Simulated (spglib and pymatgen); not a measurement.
# CaZn: one structure

The cell below is in an arbitrary setting: basis, origin, orientation and order of atoms are not standard.

```
CELL_PARAMETERS angstrom
      0.22395     6.31605    -0.99818
      5.22185    -0.16308     0.13968
     -0.00909    -2.55276    -2.64063
ATOMIC_POSITIONS crystal
  Ca 0.24675 0.21001 0.52380
  Ca 0.75671 0.71001 0.03376
  Zn 0.74027 0.21001 0.51732
  Zn 0.26319 0.71001 0.04024
```

### Question
Find the space group, the conventional cell and the occupied Wyckoff positions.

### Answer
Orthorhombic, point group mmm, Pearson symbol oP4; the primitive cell holds 4 atoms. Sites, in one of the equivalent choices of origin:

Space group Pmma (No. 51); a = 5.226 Å, b = 3.673 Å, c = 5.239 Å, α = β = γ = 90.00°

```csv
atom,site,symmetry,x,y,z
Ca,2e,mm2,0.2500,0.0000,0.2450
Zn,2f,mm2,0.2500,0.5000,0.7385
```

The structure is the DFT-relaxed one (GGA, GGA+U or r2SCAN) of Materials Project entry mp-1038828. Analysis: spglib and pymatgen, 0.01 Å.
